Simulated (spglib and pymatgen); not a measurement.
```yaml
crystal:
  lattice:
    - [2.87492, -3.36405, 0.00000]
    - [2.87492, 3.36405, 0.00000]
    - [0.00000, 0.00000, 2.81919]
  atoms:
    - { symbol: V, position: [0.29704, 0.29704, 0.00000] }
    - { symbol: V, position: [0.70296, 0.70296, 0.00000] }
    - { symbol: Ir, position: [0.21654, 0.78346, 0.50000] }
    - { symbol: Ir, position: [0.78346, 0.21654, 0.50000] }
```

Write the same structure as an XYZ file.


```xyz
4
Lattice="2.8749 -3.3641 0.0000 2.8749 3.3641 0.0000 0.0000 0.0000 2.8192" Properties=species:S:1:pos:R:3 pbc="T T T"
V      1.7079     0.0000     0.0000
V      4.0419     0.0000     0.0000
Ir     2.8749     1.9071     1.4096
Ir     2.8749    -1.9071     1.4096
```

Structure: Materials Project mp-569250, relaxed with DFT. Worked out with spglib and pymatgen to 0.01 Å.
